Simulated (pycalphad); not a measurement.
Computed with pycalphad from the COST 507 light-alloy database (1999), at 1 atm. The database dates from 1999; later assessments differ in places, in temperatures and in the compounds included. Phase fractions are per mole of atoms. Kinetics are ignored, which matters at the lower temperatures.

Problem. Give the equilibrium state of Al-0.26Li-0.21Cu (at.%) at 127 °C.

Solution. fcc, fraction 0.993, with 0.14 Li, <0.01 Cu at.%; ALCULI_T1, fraction 0.004, with 25.0 Li, 25.0 Cu at.%; ALCULI_TB, fraction 0.003, with 8.0 Li, 32.0 Cu at.%.

Problem. Give the equilibrium state of Al-0.26Li-0.21Cu (at.%) at 187 °C.

Solution. fcc, fraction 0.994, with 0.21 Li, 0.02 Cu at.%; ALCULI_TB, fraction 0.006, with 8.0 Li, 32.0 Cu at.%.

Database names, with the compositions (at.%) that they take in these runs: ALCULI_TB: Al 60 Cu 32 Li 8; ALCULI_T1: Al 50 Li 25 Cu 25.
